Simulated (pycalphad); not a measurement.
CALPHAD calculation (pycalphad, COST 507 light-alloy database (1999)), 1 atm. These are 1990s assessments: newer ones move some temperatures and phases. Phase fractions are per mole of atoms.

### Question
Give the equilibrium state of Sn-13Zn (at.%) at 197 °C.

### Answer
```
T = 470.00 K, P = 101325 Pa, N = 1 mol of atoms
G = -24654 J/mol, H = 4900 J/mol, S = 62.88 J/(mol K)  (SER reference)
chemical potentials (J/mol): Sn -25251, Zn -20655
phase             fraction      x(Sn)      x(Zn)
BCT_A5              0.8751     0.9941     0.0059
HCP_ZN              0.1249    0.00046     0.9995
```

HCP_ZN is hcp (Zn); BCT_A5 is bct (Sn).
